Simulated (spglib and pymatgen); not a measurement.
Zr₅Al₃C: a form to analyse

An unreduced description of a crystal follows.

```xyz
18
Lattice="9.9190 1.4494 0.8237 -1.8769 6.4117 7.5188 2.7811 0.0151 4.8888" Properties=species:S:1:pos:R:3 pbc="T T T"
Al     3.3581     2.2296     5.8742
Al     3.3928     2.5084     2.6181
Al     2.8847     4.7968     9.3711
Al     8.5568     5.6647     9.3771
Al     4.7704     6.3680    11.5289
Al     6.2361     6.9344     7.4579
C      9.7255     3.1012     7.1024
C      8.3349     3.0937     4.6581
Zr     7.9875     4.5294     6.4690
Zr     0.7091     1.9691     4.1465
Zr     0.4711     6.4019     9.1215
Zr     5.7936     4.7554     9.3342
Zr     1.0569     3.4086     7.1797
Zr     8.6824     1.6579     2.8471
Zr     5.6939     1.3293     1.3127
Zr     4.4030     4.7478     6.8898
Zr     6.0418     2.7688     4.3459
Zr     1.8616     6.4095    11.5659
```

Determine the space group and list the independent atoms.

Hexagonal, point group 6/mmm, Pearson symbol hP18; the primitive cell holds 18 atoms. Sites, in one of the equivalent choices of origin:

Space group P6₃/mcm (No. 193); a = b = 8.3385 Å, c = 5.6245 Å, α = β = 90.00°, γ = 120.00°

```csv
atom,site,symmetry,x,y,z
Zr,4d,3.2,0.3333,0.6667,0.0000
Zr,6g,m2m,0.2239,0.2239,0.7500
Al,6g,m2m,0.4002,0.4002,0.2500
C,2b,-3.m,0.0000,0.0000,0.0000
```

The structure is the DFT-relaxed one (GGA, GGA+U or r2SCAN) of Materials Project entry mp-972176. Analysis: spglib and pymatgen, 0.01 Å.
